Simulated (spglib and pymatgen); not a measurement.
Here is the system:

```
CELL_PARAMETERS angstrom
      9.30738     0.00000     0.00000
      0.00000    10.53865     0.00000
      0.00000     0.00000    13.08530
ATOMIC_POSITIONS crystal
  Cs 0.53840 0.51090 0.82020
  Cs 0.46160 0.48910 0.17980
  Cs 0.96160 0.48910 0.32020
  Cs 0.03840 0.51090 0.67980
  Cs 0.03840 0.98910 0.67980
  Cs 0.96160 0.01090 0.32020
  Cs 0.46160 0.01090 0.17980
  Cs 0.53840 0.98910 0.82020
  Cs 0.39470 0.75000 0.45290
  Cs 0.60530 0.25000 0.54710
  Cs 0.10530 0.25000 0.95290
  Cs 0.89470 0.75000 0.04710
  Cu 0.26550 0.25000 0.36380
  Cu 0.73450 0.75000 0.63620
  Cu 0.23450 0.75000 0.86380
  Cu 0.76550 0.25000 0.13620
  Cu 0.29290 0.75000 0.04870
  Cu 0.70710 0.25000 0.95130
  Cu 0.20710 0.25000 0.54870
  Cu 0.79290 0.75000 0.45130
  Cl 0.67880 0.25000 0.29300
  Cl 0.32120 0.75000 0.70700
  Cl 0.82120 0.75000 0.79300
  Cl 0.17880 0.25000 0.20700
  Cl 0.81180 0.06650 0.05570
  Cl 0.18820 0.93350 0.94430
  Cl 0.68820 0.93350 0.55570
  Cl 0.31180 0.06650 0.44430
  Cl 0.31180 0.43350 0.44430
  Cl 0.68820 0.56650 0.55570
  Cl 0.18820 0.56650 0.94430
  Cl 0.81180 0.43350 0.05570
  Cl 0.79960 0.25000 0.79390
  Cl 0.20040 0.75000 0.20610
  Cl 0.70040 0.75000 0.29390
  Cl 0.29960 0.25000 0.70610
  Cl 0.02740 0.75000 0.49000
  Cl 0.97260 0.25000 0.51000
  Cl 0.47260 0.25000 0.99000
  Cl 0.52740 0.75000 0.01000
```

Question: Determine the space group and list the independent atoms.

Answer: Orthorhombic, point group mmm, Pearson symbol oP40; the primitive cell holds 40 atoms. Sites, in one of the equivalent choices of origin:

Space group Pnma (No. 62); a = 9.3074 Å, b = 10.5386 Å, c = 13.0853 Å, α = β = γ = 90.00°

```
atom  site  symmetry       x       y       z
----  ----  --------  ------  ------  ------
Cs      8d         1  0.4616  0.0109  0.1798
Cs      4c       .m.  0.1053  0.2500  0.9529
Cu      4c       .m.  0.2655  0.2500  0.3638
Cu      4c       .m.  0.2071  0.2500  0.5487
Cl      4c       .m.  0.1788  0.2500  0.2070
Cl      8d         1  0.3118  0.0665  0.4443
Cl      4c       .m.  0.2004  0.7500  0.2061
Cl      4c       .m.  0.0274  0.7500  0.4900
```

Structure: Materials Project mp-582024, relaxed with DFT. By spglib and pymatgen, symprec 0.01 Å.
